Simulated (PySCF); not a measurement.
Gas-phase reaction: CSe2 + 4 Si → 2 SiSe + Si2C

Method: PySCF energies plus ideal-gas RRHO corrections (1 bar). S°(298 K) at PBE0/def2-TZVP differs from the NASA 1993 table for Si2C (+23 J/mol/K); whether the harmonic model or the table's entry is off was not settled. † marks an energy on the PBE0/def2-TZVP geometry and frequencies; other levels use their own. CCSD(T) freezes the core. 6-31G* has spherical d functions here. Open shells (unrestricted): Si (multiplicity 3, electronic degeneracy 9); the rest are closed-shell singlets. Spin-orbit splitting is ignored; it lowers the true energy and changes the entropy of Si. B3LYP is the form with VWN-RPA correlation. Se: all electrons, no relativistic terms. CCSD(T) isn't extrapolated to the basis-set limit; its ΔH°(298 K) is -1060.5 kJ in def2-SVP and -1118.8 kJ in def2-TZVPP. The harmonic model lacks anharmonicity and excited electronic states, which grow with temperature; levels with a mode under 35 cm⁻¹ are left out. Warning, point group unlike the PBE0 one: Si2C (B3LYP/6-31G*, HF/6-31G*).

ΔH° and ΔS° at 298 K: B3LYP/6-31G* -1095 kJ, -209 J/K; B3LYP/def2-TZVP† -1132 kJ, -201 J/K; BLYP/def2-TZVP† -1135 kJ, -201 J/K; CCSD(T)/def2-TZVPP† -1119 kJ, -201 J/K; HF/6-31G* -749 kJ, -210 J/K.

Question: With the heat capacities included, give log10 K (1 bar) at 600, 800, 1400, 1800, 2000 K from B3LYP/6-31G*, B3LYP/def2-TZVP†, BLYP/def2-TZVP†, CCSD(T)/def2-TZVPP†, HF/6-31G*.

Answer: 
| T (K) | B3LYP/6-31G* | B3LYP/def2-TZVP† | BLYP/def2-TZVP† | CCSD(T)/def2-TZVPP† | HF/6-31G* |
|---|---|---|---|---|---|
| 600 | 84.3 | 87.9 | 88.1 | 86.7 | 54.0 |
| 800 | 60.4 | 63.1 | 63.3 | 62.2 | 37.6 |
| 1400 | 29.5 | 31.1 | 31.2 | 30.6 | 16.4 |
| 1800 | 20.3 | 21.6 | 21.6 | 21.2 | 10.1 |
| 2000 | 17.1 | 18.2 | 18.3 | 17.9 | 7.9 |
